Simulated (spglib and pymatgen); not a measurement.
Space group P2₁/c (No. 14); a = 5.5947 Å, b = 5.6556 Å, c = 5.6749 Å, α = γ = 90.00°, β = 90.64°

```csv
atom,site,symmetry,x,y,z
Ni,2d,-1,0.5000,0.0000,0.5000
Ru,2a,-1,0.0000,0.0000,0.0000
S,4e,1,0.1105,0.1110,0.3885
S,4e,1,0.6081,0.1099,0.1045
```

Q: Describe the stacking of atomic layers parallel to (011) and the surface mesh of an ideal cut.

A: Surface mesh 5.595 Å × 8.012 Å, angle 90.5°, area 44.82 Å². The stacking repeats (up to a lateral shift) every 4.006 Å. Layers (atoms within 0.1 Å grouped), per mesh:

| layer | height (Å) | atoms | gap to next (Å) |
|---|---|---|---|
| 1 | 0.00 | S2 Ni2 | 0.89 |
| 2 | 0.89 | S | 0.25 |
| 3 | 1.15 | S | 0.86 |
| 4 | 2.00 | S2 Ru2 | 0.86 |
| 5 | 2.86 | S | 0.25 |
| 6 | 3.12 | S | 0.89 |

Structure: Materials Project mp-1220049, relaxed with DFT. (spglib and pymatgen; tolerance 0.01 Å.)
